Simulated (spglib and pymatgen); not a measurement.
# Ce(GePt)2: one structure

Consider the following.

```xyz
5
Lattice="-2.1977 2.1977 5.0080 2.1977 -2.1977 5.0080 2.1977 2.1977 -5.0080" Properties=species:S:1:pos:R:3 pbc="T T T"
Ce     0.0000     0.0000     0.0000
Ge     0.0000     0.0000     6.2517
Ge     0.0000     0.0000     3.7642
Pt     0.0000     2.1977     2.5040
Pt     2.1977     0.0000     2.5040
```

Question: Find the space group, the conventional cell and the occupied Wyckoff positions.

Answer: Tetragonal, point group 4/mmm, Pearson symbol tI10; the primitive cell holds 5 atoms. Sites, in one of the equivalent choices of origin:

Space group I4/mmm (No. 139); a = b = 4.3955 Å, c = 10.0159 Å, α = β = γ = 90.00°

```tsv
atom	site	symmetry	x	y	z
Ce	2a	4/mmm	0.0000	0.0000	0.0000
Ge	4e	4mm	0.0000	0.0000	0.3758
Pt	4d	-4m2	0.0000	0.5000	0.2500
```

Coordinates from mp-20110 of the Materials Project (computed, not measured). Analysis: spglib and pymatgen, 0.01 Å.
